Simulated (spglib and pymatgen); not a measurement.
Simulated powder pattern, Fe Kα, λ = 1.93735 Å (kinematic, ideal powder, no thermal factors, no anomalous dispersion; the 14 strongest lines at most, above 1 %, up to 2θ = 90°):

```tsv
2θ (°)	I/Imax (%)
46.09	13
53.16	73
53.22	32
53.56	13
53.97	100
54.77	45
54.86	79
55.61	44
56.38	10
57.04	50
57.17	31
62.87	12
76.49	10
78.00	15
```

### Question
To which candidate does the pattern belong?
A. Zn13Rh, C2/m (No. 12), a = 10.7592 Å, b = 7.4299 Å, c = 5.1106 Å, α = γ = 90.00°, β = 101.46°
B. ZnS, P6₃mc (No. 186), a = b = 3.8080 Å, c = 18.6787 Å, α = β = 90.00°, γ = 120.00°
C. Si2Rh3, P-3m1 (No. 164), a = b = 3.9695 Å, c = 5.0621 Å, α = β = 90.00°, γ = 120.00°
D. ZnS, P3m1 (No. 156), a = b = 3.8051 Å, c = 24.9159 Å, α = β = 90.00°, γ = 120.00°

### Answer
A, Zn13Rh, C2/m (No. 12), a = 10.7592 Å, b = 7.4299 Å, c = 5.1106 Å, α = γ = 90.00°, β = 101.46°

Other candidates: ZnS, DFT-relaxed, Materials Project mp-9946; ZnS, DFT-relaxed, Materials Project mp-556395; Si2Rh3, DFT-relaxed, Materials Project mp-1207013.

Structure: Materials Project mp-13447, relaxed with DFT. By spglib and pymatgen, symprec 0.01 Å.
